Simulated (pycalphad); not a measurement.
Computed with pycalphad from the COST 507 light-alloy database (1999), at 1 atm. These are 1990s assessments: newer ones move some temperatures and phases. Phase fractions are per mole of atoms.

Question: Give the equilibrium state of Sn-24.96Al (at.%) at 27 °C.

Answer: 
```
T = 300.00 K, P = 101325 Pa, N = 1 mol of atoms
G = -13641 J/mol, H = 52 J/mol, S = 45.64 J/(mol K)  (SER reference)
chemical potentials (J/mol): Sn -15355, Al -8490
phase             fraction      x(Sn)      x(Al)
BCT_A5              0.7505     0.9998   0.000191
FCC_A1              0.2495   1.08e-08     1.0000
```

Question: Give the equilibrium state of Sn-24.96Al (at.%) at 257 °C.

Answer: LIQUID, fraction 0.772, with 2.8 Al at.%; FCC_A1, fraction 0.228, with 99.99 Al at.%.

FCC_A1 is fcc; BCT_A5 is bct (Sn).
